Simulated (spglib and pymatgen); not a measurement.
An unreduced description of a crystal follows.

```
CELL_PARAMETERS angstrom
      1.63598     3.28853    -3.76942
      3.27195     0.00000     0.00000
      3.27195    -6.57706     0.00000
ATOMIC_POSITIONS crystal
  B  0.24080 0.46140 0.64734
  B  0.24080 0.82215 0.78659
  B  0.24080 0.91472 0.19402
  B  0.24080 0.55397 0.05477
  C  0.24080 0.68806 0.42068
  Dy 0.77372 0.65514 0.18714
  Dy 0.70788 0.72098 0.65422
```

### Question
Find the space group, the conventional cell and the occupied Wyckoff positions.

### Answer
Orthorhombic, point group mmm, Pearson symbol oI14; the primitive cell holds 7 atoms. Sites, in one of the equivalent choices of origin:

Space group Immm (No. 71); a = 3.272 Å, b = 6.577 Å, c = 7.539 Å, α = β = γ = 90.00°

```tsv
atom	site	symmetry	x	y	z
Dy	4i	mm2	0.0000	0.0000	0.2335
B	4g	m2m	0.0000	0.3659	0.0000
B	4h	m2m	0.5000	0.2267	0.0000
C	2b	mmm	0.5000	0.0000	0.0000
```

Structure: Materials Project mp-568541, relaxed with DFT. Analysis: spglib and pymatgen, 0.01 Å.
